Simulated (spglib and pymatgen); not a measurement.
**Lu3BC3: one structure**

Space group Cmcm (No. 63); a = 4.9593 Å, b = 4.9895 Å, c = 15.6507 Å, α = 90.00°, β = 90.00°, γ = 90.00°

```tsv
atom	site	symmetry	x	y	z
Lu	8f	m..	0.0000	0.4168	0.1046
Lu	4c	m2m	0.0000	0.0895	0.7500
B	4a	2/m..	0.0000	0.0000	0.0000
C	8f	m..	0.0000	0.0953	0.5875
C	4c	m2m	0.0000	0.4024	0.2500
```

Q: Compute the powder pattern for Cu Kα radiation (λ = 1.54184 Å).

A: Simulated powder pattern, Cu Kα, λ = 1.54184 Å (kinematic, ideal powder, no thermal factors, no anomalous dispersion; the 30 strongest lines at most, above 1 %, up to 2θ = 90°):

| 2θ (°) | d (Å) | I/Imax (%) | hkl |
|---|---|---|---|
| 11.31 | 7.825 | 12 | (002) |
| 22.73 | 3.913 | 6.4 | (004) |
| 25.32 | 3.517 | 12 | (110) |
| 27.81 | 3.208 | 41 | (112) |
| 30.66 | 2.916 | 46 | (113) |
| 34.28 | 2.616 | 100 | (114) |
| 34.38 | 2.608 | 30 | (006) |
| 36.00 | 2.495 | 9.9 | (020) |
| 36.23 | 2.480 | 43 | (200) |
| 36.47 | 2.464 | 35 | (021) |
| 38.50 | 2.338 | 6.3 | (115) |
| 46.41 | 1.956 | 9.2 | (008) |
| 50.80 | 1.797 | 20 | (206) |
| 52.00 | 1.759 | 7.0 | (220) |
| 52.35 | 1.748 | 25 | (221) |
| 55.16 | 1.665 | 19 | (027) |
| 60.14 | 1.539 | 5.4 | (312) |
| 60.26 | 1.536 | 8.5 | (208) |
| 61.43 | 1.509 | 27 | (133) |
| 61.73 | 1.503 | 6.9 | (313) |
| 63.92 | 1.456 | 17 | (314) |
| 65.25 | 1.430 | 17 | (1 1 10) |
| 66.38 | 1.408 | 4.7 | (135) |
| 67.79 | 1.382 | 20 | (227) |
| 76.89 | 1.240 | 4.8 | (400) |
| 84.74 | 1.144 | 11 | (333) |
| 87.02 | 1.120 | 4.4 | (406) |
| 87.83 | 1.112 | 5.1 | (241) |
| 88.16 | 1.108 | 8.1 | (3 1 10) |
| 88.23 | 1.107 | 5.9 | (421) |

The structure is the DFT-relaxed one (GGA, GGA+U or r2SCAN) of Materials Project entry mp-10566. By spglib and pymatgen, symprec 0.01 Å.
